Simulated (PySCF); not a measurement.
Gas-phase reaction: 2 AlClF + 2 Cl ⇌ 2 AlCl2 + F2

Computed with PySCF and rigid-rotor harmonic-oscillator thermochemistry at 1 bar. 'Table' is the NASA 1993 thermochemical table (part measured, part estimated). After a fit of one offset per element over all species, the range-separated, M06-2X, PBE0/def2-QZVP and CCSD(T)/def2-TZVPP enthalpies, where run, lie to one side of the table for AlClF (+54 kJ/mol), AlCl2 (+44 kJ/mol): a fault of the table's entry, another state or a shared error of the levels is possible; this was not checked at source. † marks an energy on the PBE0/def2-TZVP geometry and frequencies; other levels use their own. Open shells (unrestricted): AlClF (multiplicity 2), Cl (multiplicity 2), AlCl2 (multiplicity 2); the rest are closed-shell singlets. Spin-orbit splitting is ignored; it lowers the true energy and changes the entropy of Cl. The table's entry may be an old estimate for AlClF, AlCl2 (not checked at source).

LDA/def2-TZVP† gives ΔH°(298 K) = 51.0 kJ.

Q: What does PBE/def2-SVP give, and where does the table lie?

A: PBE/def2-SVP: 82.8 kJ. Table: 175.8 kJ.
